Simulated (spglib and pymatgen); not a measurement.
```yaml
crystal:
  lattice:
    - [3.96785, 0.00000, 0.00000]
    - [0.00000, 3.96785, 0.00000]
    - [0.00000, 0.00000, 10.87382]
  atoms:
    - { symbol: Sm, position: [0.00000, 0.00000, 0.00000] }
    - { symbol: Y, position: [0.50000, 0.50000, 0.50000] }
    - { symbol: Mn, position: [0.00000, 0.50000, 0.25104] }
    - { symbol: Mn, position: [0.00000, 0.50000, 0.74896] }
    - { symbol: Mn, position: [0.50000, 0.00000, 0.25104] }
    - { symbol: Mn, position: [0.50000, 0.00000, 0.74896] }
    - { symbol: Ge, position: [0.50000, 0.50000, 0.12191] }
    - { symbol: Ge, position: [0.50000, 0.50000, 0.87809] }
    - { symbol: Ge, position: [0.00000, 0.00000, 0.62009] }
    - { symbol: Ge, position: [0.00000, 0.00000, 0.37991] }
```

Task: Give the reciprocal lattice vectors (with 2π) and the volume of the Brillouin zone.

Result: rows in 1/Å:
```
1.5835  0.0000  0.0000
0.0000  1.5835  0.0000
0.0000  0.0000  0.5778
```

Zone volume 1.449 Å⁻³.

Task: How many irreducible k-points remain of a Γ-centred 12×12×4 mesh, with time reversal?

Result: 84 of 576.

The structure is the DFT-relaxed one (GGA, GGA+U or r2SCAN) of Materials Project entry mp-1219106. (spglib and pymatgen; tolerance 0.01 Å.)
